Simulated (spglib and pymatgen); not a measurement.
This cell was written in a non-standard basis with a shifted origin.

```cif
data_Au8Bi2Ca2
_chemical_formula_sum 'Au8 Bi2 Ca2'
_space_group_name_H-M_alt 'P 1'
_space_group_IT_number 1
_cell_length_a 7.99579
_cell_length_b 13.84912
_cell_length_c 9.79280
_cell_angle_alpha 160.529
_cell_angle_beta 114.095
_cell_angle_gamma 54.736
loop_
_space_group_symop_operation_xyz
  'x, y, z'
loop_
_atom_site_label
_atom_site_type_symbol
_atom_site_fract_x
_atom_site_fract_y
_atom_site_fract_z
_atom_site_occupancy
Au1 Au 0.20993 0.00410 0.29803 1
Au2 Au 0.21145 0.00258 0.79651 1
Au3 Au 0.46069 0.75334 0.29803 1
Au4 Au 0.70993 0.50410 0.29803 1
Au5 Au 0.46069 0.25486 0.79955 1
Au6 Au 0.96069 0.75486 0.79955 1
Au7 Au 0.96069 0.25334 0.29803 1
Au8 Au 0.71145 0.50258 0.79651 1
Bi1 Bi 0.96069 0.62872 0.29803 1
Bi2 Bi 0.46069 0.12872 0.29803 1
Ca1 Ca 0.96069 0.87872 0.29803 1
Ca2 Ca 0.46069 0.37872 0.29803 1
```

Task: Determine the space group and list the independent atoms.

Result: Cubic, point group -43m, Pearson symbol cF24; the primitive cell holds 6 atoms. Sites, in one of the equivalent choices of origin:

Space group F-43m (No. 216); a = b = c = 7.9958 Å, α = β = γ = 90.00°

```
atom  site  symmetry       x       y       z
----  ----  --------  ------  ------  ------
Ca      4d      -43m  0.7500  0.7500  0.7500
Bi      4a      -43m  0.0000  0.0000  0.0000
Au     16e       .3m  0.3754  0.3754  0.3754
```

The structure is the DFT-relaxed one (GGA, GGA+U or r2SCAN) of Materials Project entry mp-1213974. Analysis: spglib and pymatgen, 0.01 Å.
